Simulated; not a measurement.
# LiBiB2O6 (R-3): the host for defect calculations

Before any defect goes in: LiBiB2O6 (R-3) at rest, and how it screens a charge.

Method: plane-wave PAW DFT, PBEsol; relaxation of the host's cell and atoms; PAW set soft_1, in the first sound run; inputs show where later runs differ.

Most raw output is cut from this account.

## 1. The structure

Symmetry: R-3, No. 148, trigonal system. Conventional cell: a = 4.879 Å, b = 4.879 Å, c = 15.675 Å, α = 90.00°, β = 90.00°, γ = 120.00°. Li has 6 O at 2.22 Å nearest. B has 3 O at 1.38 Å nearest. Nearest to Bi lie 6 O at 2.17 Å. Nearest to O lie 1 B at 1.38 Å and 1 Bi at 2.17 Å and 1 Li at 2.22 Å. Farther neighbours and most contacts between anions are not listed.

## 2. Host cell relaxation

Lattice and positions are set free, within the symmetry that the program keeps.

cell/input.yaml reads:

```yaml
crystal:
  lattice:
    - [2.4392506, 1.408302, 5.2249683]
    - [-2.4392506, 1.408302, 5.2249683]
    - [0.0, -2.816604, 5.2249683]
  atoms:
    - { symbol: Li, position: [0.5, 0.5, 0.5] }
    - { symbol: B, position: [0.254532, 0.254532, 0.254532] }
    - { symbol: B, position: [0.745468, 0.745468, 0.745468] }
    - { symbol: Bi, position: [1.0, 0.0, 0.0] }
    - { symbol: O, position: [0.031291, 0.463879, 0.746058] }
    - { symbol: O, position: [0.536121, 0.253942, 0.968709] }
    - { symbol: O, position: [0.253942, 0.968709, 0.536121] }
    - { symbol: O, position: [0.746058, 0.031291, 0.463879] }
    - { symbol: O, position: [0.463879, 0.746058, 0.031291] }
    - { symbol: O, position: [0.968709, 0.536121, 0.253942] }
basis:
  ecutwfc: 420
  xc_grid: 2
hamiltonian:
  xc: pbesol
  pseudopotentials: { kind: paw, paw: { folder: soft_1 }, xc_functional: pbe }
kpoints:
  mp_grid: { grid: [7, 7, 7] }
scf:
  occupations: { method: fixed }
  max_iter: 100
relax:
  f_tol: 0.005
  max_steps: 60
  cell: {}
output:
  forces: true
  stress: true
checkpoint:
  write: "../cell.run"
  compress: false
  write_wavefunctions: false
  write_every: 100000
```

The run is started by

```sh
> dft run input.yaml --threads 4 --pin off --max-ram 7536MiB --backend cpu --events-out ev --progress --plain --runs-dir out
```

Elapsed: 36 s, on 4 threads of Arm Neoverse V1, shared host; peak memory 0.58 GiB.

The steps of the relaxation:

```csv
step,energy less that of the first step (eV),largest force component (eV/Å),pressure (GPa),volume (Å³)
1,0.0000,0.2074,-4.76,107.69
2,-0.0767,0.1820,-0.36,103.69
3,-0.0839,0.2705,0.11,102.40
4,-0.0882,0.0384,-0.12,102.80
5,-0.0885,0.0260,-0.09,102.83
6,-0.0883,0.0545,0.18,102.86
7,-0.0888,0.0004,0.00,102.77
8,-0.0888,0.0001,0.00,102.77
9,-0.0783,0.0006,-0.21,102.77
10,-0.0793,0.0045,0.00,102.49
11*,-0.0784,0.0045,-0.01,102.49
```

Relaxation steps marked * repeat the geometry before them on a plane-wave basis chosen anew for their cell, so energy and pressure can jump there. The log counts 2 steps on a newly chosen plane-wave basis, not all of them marked here; energy and pressure can jump at such steps. Relaxation step 6 was tried and not accepted.

Forces are held to the 6 operations that the run works with; a distortion that breaks them can't arise in this run.

```csv
"conventional cell, symmetrised",before,after,change
a (Å),4.879,4.810,-1.4 %
b (Å),4.879,4.810,-1.4 %
c (Å),15.675,15.349,-2.1 %
volume (Å³/atom),10.77,10.25,-4.8 %
```

The atoms that moved most (Å, as changes of fractional coordinates times the final cell):

```csv
atom,dx,dy,dz,length
O9,-0.005,-0.014,0.001,0.014
O5,0.014,0.003,0.001,0.014
O8,-0.009,0.011,0.001,0.014
O6,0.005,0.014,-0.001,0.014
O10,-0.014,-0.003,-0.001,0.014
O7,0.009,-0.011,-0.001,0.014
```

This step gave:

| Property | Result |
| --- | --- |
| pressure | -0.01016 GPa |

The relaxation ends with a largest force component of 0.0045 eV/Å and a pressure of -0.01 GPa.

## 3. Dielectric tensors of the host

The response to a uniform electric field gives the electronic dielectric tensor.

This step: plane-wave PAW DFPT, PBEsol; dielectric tensors, Born charges and zone-centre modes of the host; PAW set soft_1.

eps/input.yaml reads:

```yaml
crystal:
  lattice:
    - [2.4047706551, 1.388394985, 5.1163248818]
    - [-2.4047706551, 1.388394985, 5.1163248818]
    - [0.0, -2.7767899701, 5.1163248818]
  atoms:
    - { symbol: Li, position: [0.5, 0.5, 0.5] }
    - { symbol: B, position: [0.2542349937, 0.2542349937, 0.2542349937] }
    - { symbol: B, position: [0.7457650063, 0.7457650063, 0.7457650063] }
    - { symbol: Bi, position: [1.0, 0.0, 0.0] }
    - { symbol: O, position: [0.0346169184, 0.4612811494, 0.7455067125] }
    - { symbol: O, position: [0.5387188506, 0.2544932875, 0.9653830816] }
    - { symbol: O, position: [0.2544932875, 0.9653830816, 0.5387188506] }
    - { symbol: O, position: [0.7455067125, 0.0346169184, 0.4612811494] }
    - { symbol: O, position: [0.4612811494, 0.7455067125, 0.0346169184] }
    - { symbol: O, position: [0.9653830816, 0.5387188506, 0.2544932875] }
basis:
  ecutwfc: 420
hamiltonian:
  xc: pbesol
  pseudopotentials: { kind: paw, paw: { folder: soft_1 }, xc_functional: pbe }
kpoints:
  mp_grid: { grid: [6, 6, 6] }
scf:
  occupations: { method: fixed }
  max_iter: 100
phonons:
  method: dfpt
  dielectric: true
  rigid_motions: translations
```

Elapsed: 4.1 min, on 4 threads; peak memory 2 GiB; 16 min of CPU time.

Electronic dielectric tensor:

```
5.35 0.00 0.00
0.00 5.35 0.00
0.00 0.00 3.34
```

Static dielectric tensor:

```
12.07  0.00  0.00
 0.00 12.07  0.00
 0.00  0.00 10.09
```

The principal values of the electronic dielectric tensor are 3.34, 5.35 and 5.35. The principal values of the static dielectric tensor are 10.09, 12.07 and 12.07.

## 4. Primitive cell on a dense mesh

A dense mesh gives the host's converged energy, against which the supercell's sampling is tested.

This step: plane-wave PAW DFT, PBEsol; single point of the host's primitive cell on a dense mesh; PAW set soft_1.

dense/input.yaml, as its differences from eps/input.yaml of step 3:

```diff
@@ -18,2 +18,3 @@
   ecutwfc: 420
+  xc_grid: 2
 hamiltonian:
@@ -22,9 +23,5 @@
 kpoints:
-  mp_grid: { grid: [6, 6, 6] }
+  mp_grid: { grid: [7, 7, 7] }
 scf:
-  occupations: { method: fixed }
-  max_iter: 100
-phonons:
-  method: dfpt
-  dielectric: true
-  rigid_motions: translations
+  occupations: { method: fermi_dirac, width: 0.01 }
+  max_iter: 80
```

The job ended after 3.7 s (4 threads; peak memory 0.52 GiB; 14 s of CPU time).

## 5. Self-consistent run

This step: plane-wave PAW DFT, PBEsol; single point of the defect-free supercell, a test of its k-points; PAW set soft_1.

System of this step: LiBiB2O6 (R-3). The cell holds 80 atoms: 8 Li, 16 B, 8 Bi and 48 O. Its edges and angles: a = 11.643 Å, b = 11.643 Å, c = 11.643 Å, α = 48.8°, β = 48.8°, γ = 48.8°.

pristine.sampling/input.yaml reads:

```yaml
crystal:
  lattice:
    - [4.8095413101, 2.7767899701, 10.2326497636]
    - [-4.8095413101, 2.7767899701, 10.2326497636]
    - [0.0, -5.5535799401, 10.2326497636]
  atoms:
    - { symbol: Li, position: [0.25, 0.25, 0.25] }
    - { symbol: B, position: [0.1271174968, 0.1271174968, 0.1271174968] }
    - { symbol: B, position: [0.3728825032, 0.3728825032, 0.3728825032] }
    - { symbol: Bi, position: [0.0, 0.0, 0.0] }
    - { symbol: O, position: [0.0173084592, 0.2306405747, 0.3727533562] }
    - { symbol: O, position: [0.2693594253, 0.1272466438, 0.4826915408] }
    - { symbol: O, position: [0.1272466438, 0.4826915408, 0.2693594253] }
    - { symbol: O, position: [0.3727533562, 0.0173084592, 0.2306405747] }
[... 68 atom lines left out ...]
    - { symbol: O, position: [0.6272466437, 0.9826915408, 0.7693594253] }
    - { symbol: O, position: [0.8727533562, 0.5173084592, 0.7306405747] }
    - { symbol: O, position: [0.7306405747, 0.8727533562, 0.5173084592] }
    - { symbol: O, position: [0.9826915408, 0.7693594253, 0.6272466437] }
basis:
  ecutwfc: 420
  xc_grid: 2
hamiltonian:
  xc: pbesol
  pseudopotentials: { kind: paw, paw: { folder: soft_1 }, xc_functional: pbe }
kpoints:
  mp_grid: { grid: [1, 1, 1], shift: [0.25, 0.25, 0.25] }
scf:
  occupations: { method: fermi_dirac, width: 0.01 }
  max_iter: 80
```

Elapsed: 6.3 s, on 4 threads; peak memory 1.7 GiB.

Numbers from this step:

```yaml
energy_over_dense_mesh: 0.01273 eV/atom
```

## 6. Defect free supercell relaxed from its symmetric sites

This cell, the one that will hold the defects, is built from the relaxed host. Its coarser k-points can move the atoms a little, so it is relaxed from the symmetric sites, as the reference for the test of stability.

This step: plane-wave PAW DFT, PBEsol; relaxation of the defect-free supercell from its symmetric sites; PAW set soft_1.

pristine.symmetric/input.yaml, as its differences from pristine.sampling/input.yaml of step 5:

```diff
@@ -97 +97,12 @@
   max_iter: 80
+output:
+  forces: true
+relax:
+  f_tol: 0.01
+  max_steps: 60
+  escape_saddle: false
+checkpoint:
+  write: "../pristine.symmetric.run"
+  compress: false
+  write_wavefunctions: false
+  write_every: 100000
```

Elapsed: 31 s, on 4 threads; peak memory 1.7 GiB.

Step by step:

```csv
step,energy less that of the first step (eV),largest force component (eV/Å)
1,0.0000,0.0816
2,-0.0106,0.0459
3,-0.0131,0.0533
4,-0.0146,0.0096
5,-0.0146,0.0096
```

The run keeps the 48 symmetry operations that it works with, so distortions that break them were not tested.

From the first step to the last the energy fell by 0.015 eV, and the largest move was 0.009 Å (O78 and 47 other atoms alike).

## 7. Defect free supercell relaxed from displaced atoms

This step: plane-wave PAW DFT, PBEsol; relaxation of the defect-free supercell from random displacements, a test of the host's stability; PAW set soft_1.

pristine.rattled/input.yaml, as its differences from pristine.symmetric/input.yaml of step 6:

```diff
@@ -101,6 +101,6 @@
   f_tol: 0.01
-  max_steps: 60
-  escape_saddle: false
+  max_steps: 120
+  random_displacement: { amplitude: 0.08, seed: 329 }
 checkpoint:
-  write: "../pristine.symmetric.run"
+  write: "../pristine.rattled.run"
   compress: false
```

The job ended after 61 s (4 threads; peak memory 1.7 GiB).

Relaxation path:

```csv
step,energy less that of the first step (eV),largest force component (eV/Å)
1,0.0000,5.0526
2,-2.4948,2.4474
3,-4.2563,0.1696
4,-4.2948,0.0184
5,-4.2953,0.0017
```

The relaxation ends 54 meV an atom lower than the displaced start, with a largest force component of 0.0017 eV/Å.

## 8. Outcome

| Quantity | Value |
| --- | --- |
| primitive cell vectors, lengths | 5.821, 5.821, 5.821 Å |
| electronic dielectric constant | principal values (3.34, 5.35, 5.35) |
| static dielectric constant | principal values (10.09, 12.07, 12.07) |
| gap on the k-mesh of the response run (PBEsol) | 1.68 eV |
| supercell relaxed in its symmetry less the displaced and relaxed one | 0.000 eV |
| energy an atom at one point at (¼, ¼, ¼) less that on the dense mesh | 0.013 eV |

In words: Step 7: The energy fell by 4.295 eV from the randomly displaced start; against the sites as typed, O55 ends farthest off, by 0.01 Å, once the mean shift is taken out. The displaced cell ends within 0.01 eV of the symmetric one relaxed in its symmetry, so no lower structure shows in this supercell. The k-mesh can miss the band edges, so this gap is an upper bound at this level. All at zero temperature.

[Logs are printed without paths, hosts, clocks, repeated set-up lines and the standing remarks that a program may print on its own settings, such as how far it seeks lower states.]

[Hosts, paths, dates, database ids (printed as entryN), source tags and the programs' standing remarks are cut or masked in the printed files.]

[Runs of the host that timed out are not shown.]

[For some hosts the program warned that the k-mesh of the response run may be too coarse for force constants and the static dielectric constant; such warnings are not always shown.]
